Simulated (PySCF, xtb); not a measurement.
C₂H₄F₂Si, SMILES F/C=C\[SiH2]F. One conformer was computed; it need not be the lowest.

Harmonic wavenumbers (cm⁻¹) from GFN2-xTB run with xtb at its own minimum, in rising order: 30, 123, 200, 310, 529, 565, 572, 721, 750, 762, 767, 818, 883, 1009, 1186, 1292, 1680, 2331, 2349, 3051, 3087.

Q: What does PBE-D3(BJ)/def2-SVP (PySCF) give at its own minimum? (The exact figures need the calculation; the answer reports its results.)

A: 20, 115, 236, 314, 588, 636, 700, 739, 748, 837, 900, 910, 932, 996, 1186, 1315, 1651, 2181, 2184, 3104, 3130. Paired by order, the mean absolute difference is 55 cm⁻¹ and the zero-point energies are 32.9 and 33.5 kcal/mol.
